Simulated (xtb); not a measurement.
Species: H₃ClOSi, SMILES `O[SiH2]Cl` (charge 0, multiplicity 1).

Question: Give a relaxed geometry from GFN2-xTB run with xtb 6.7.1.

Answer: One answer among several that fit: the end point of this relaxation, one of several conformers (outside a Z-matrix the atoms follow the SMILES, hydrogens last).
Z-matrix (Å, degrees):
```
Si
O 1 1.6176
H 2 0.9547 1 124.18
H 1 1.4493 2 102.36 3 -165.39
H 1 1.4573 4 115.47 2 121.13
Cl 1 2.0222 4 110.65 2 -117.26
```
